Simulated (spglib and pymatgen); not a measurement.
Space group P4/m (No. 83); a = 10.3641 Å, b = 10.3641 Å, c = 3.8690 Å, α = 90.00°, β = 90.00°, γ = 90.00°

| atom | site | symmetry | x | y | z |
|---|---|---|---|---|---|
| Sc | 4k | m.. | 0.1931 | 0.1350 | 0.5000 |
| Sc | 4j | m.. | 0.2827 | 0.3953 | 0.0000 |
| Sc | 2f | 2/m.. | 0.0000 | 0.5000 | 0.5000 |
| Sc | 1d | 4/m.. | 0.5000 | 0.5000 | 0.5000 |
| Sc | 1a | 4/m.. | 0.0000 | 0.0000 | 0.0000 |
| As | 4k | m.. | 0.4192 | 0.2537 | 0.5000 |
| As | 4j | m.. | 0.0499 | 0.2764 | 0.0000 |

Question: List all atoms of the conventional cell.

Answer: 20 atoms, in fractional coordinates:

```tsv
atom	x	y	z
Sc	0.1350	0.8069	0.5000
Sc	0.1931	0.1350	0.5000
Sc	0.8069	0.8650	0.5000
Sc	0.8650	0.1931	0.5000
Sc	0.2827	0.3953	0.0000
Sc	0.3953	0.7173	0.0000
Sc	0.6047	0.2827	0.0000
Sc	0.7173	0.6047	0.0000
Sc	0.0000	0.5000	0.5000
Sc	0.5000	0.0000	0.5000
Sc	0.5000	0.5000	0.5000
Sc	0.0000	0.0000	0.0000
As	0.2537	0.5808	0.5000
As	0.4192	0.2537	0.5000
As	0.5808	0.7463	0.5000
As	0.7463	0.4192	0.5000
As	0.0499	0.2764	0.0000
As	0.2764	0.9501	0.0000
As	0.7236	0.0499	0.0000
As	0.9501	0.7236	0.0000
```

Structure: Materials Project mp-1105852, relaxed with DFT. By spglib and pymatgen, symprec 0.01 Å.
